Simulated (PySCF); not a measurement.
Gas-phase reaction: BCl2 + Cl = BCl3

Method: PySCF energies (xtb for GFN2) plus ideal-gas RRHO corrections (1 bar). Table values come from the NASA 1993 polynomials. After a fit of one offset per element over all species, the range-separated, M06-2X, PBE0/def2-QZVP and CCSD(T)/def2-TZVPP enthalpies, where run, lie to one side of the table for BCl2 (+48 kJ/mol): a fault of the table's entry, another state or a shared error of the levels is possible; this was not checked at source. † marks an energy on the PBE0/def2-TZVP geometry and frequencies; other levels use their own. CCSD(T) freezes the core. Open shells (unrestricted): BCl2 (multiplicity 2), Cl (multiplicity 2); the rest are closed-shell singlets. GFN2 has no spin-polarisation term. Spin-orbit splitting is ignored; it lowers the true energy and changes the entropy of Cl. For this reaction the table lies outside the span of B3LYP, CCSD(T), M06-2X, MP2, PBE0, r2SCAN, ωB97M-V, ωB97X-V in their largest bases here; which side is off was not settled. CCSD(T) isn't extrapolated to the basis-set limit. The table's entry may be an old estimate for BCl2 (not checked at source).

GFN2-xTB gives ΔH°(298 K) = -461.5 kJ.

**Question.** What does CCSD(T)/def2-SVP† give, and where does the table lie?

**Answer.** CCSD(T)/def2-SVP†: -478.6 kJ. Table: -444.8 kJ.
